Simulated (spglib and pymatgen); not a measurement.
# Co$_{3}$(PO$_{4}$)$_{2}$ structure problem

Space group P2₁/c (No. 14); a = 5.903 Å, b = 4.734 Å, c = 10.237 Å, α = 90.00°, β = 91.47°, γ = 90.00°

```csv
atom,site,symmetry,x,y,z
Co,2b,-1,0.5000,0.5000,0.5000
Co,4e,1,0.2358,0.0167,0.2742
P,4e,1,0.2570,0.5715,0.0965
O,4e,1,0.5290,0.2223,0.3399
O,4e,1,0.7505,0.3135,0.0435
O,4e,1,0.2736,0.2494,0.1018
O,4e,1,0.0639,0.6837,0.1799
```

Primitive lattice vectors (Å):
```
 5.9028   0.0000   0.0000
 0.0000   4.7340   0.0000
-0.2625   0.0000  10.2335
```

Question: Give the reciprocal lattice vectors (with 2π) and the volume of the Brillouin zone.

Answer: rows in 1/Å:
```
1.0644  0.0000  0.0273
0.0000  1.3273  0.0000
0.0000  0.0000  0.6140
```

Zone volume 0.8674 Å⁻³.

Question: Reduce the Γ-centred 4×6×4 Monkhorst–Pack mesh by symmetry and time reversal: how many points are left?

Answer: 40 of 96.

The structure is the DFT-relaxed one (GGA, GGA+U or r2SCAN) of Materials Project entry mp-561817. By spglib and pymatgen, symprec 0.01 Å.
